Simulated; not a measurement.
System: sum formula H₂GeO₂, net charge -1, doublet state. 
Structure (B3LYP-D3(BJ)/def2-TZVP minimum search):
```xyz
5

Ge    -0.0803    -0.0382     0.4889
O      0.5638    -1.2818    -0.8336
H      1.2247    -0.7893    -1.3335
O     -0.3012     1.4068    -0.7654
H     -0.7565     1.0123    -1.5180
```
Charge -1, spin multiplicity 2.

Basis-set convergence of Hartree-Fock and MP2 correlation energies (hartree) with the program. Cores are frozen in the correlated levels unless marked. Open shells are spin-unrestricted. No spin-orbit coupling. The frozen core is the preceding noble-gas configuration, with the filled d and f shells of earlier blocks. No relativistic terms. This anion needs diffuse functions, which these sets lack.

```json
[
 {"basis": "cc-pVDZ", "functions": "65", "E(HF)": "-2226.24767", "E(corr, MP2)": "-0.46014"},
 {"basis": "cc-pVTZ", "functions": "131", "E(HF)": "?", "E(corr, MP2)": "?"}
]
```

Problem. Complete the blanks.

Solution. 
- cc-pVTZ, E(HF): -2226.38648
- cc-pVTZ, E(corr, MP2): -0.59705
